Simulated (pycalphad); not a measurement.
# Effect of Al content in Mg-Al

Source of the numbers: pycalphad with the COST 507 light-alloy database (1999); pressure 1 atm. These are 1990s assessments: newer ones move some temperatures and phases. Amounts are mole fractions of atoms.

| alloy | liquidus (°C) | first solid | solidus (°C) | phases at 252 °C |
|---|---|---|---|---|
| Mg-0.37Al (at.%) | 648 | hcp | 643 | hcp 1.00 |
| Mg-0.49Al (at.%) | 647 | hcp | 641 | hcp 1.00 |
| Mg-0.73Al (at.%) | 646 | hcp | 636 | hcp 1.00 |
| Mg-0.98Al (at.%) | 644 | hcp | 631 | hcp 1.00 |
| Mg-1.47Al (at.%) | 641 | hcp | 621 | hcp 1.00 |
| Mg-1.96Al (at.%) | 639 | hcp | 611 | hcp 1.00 |
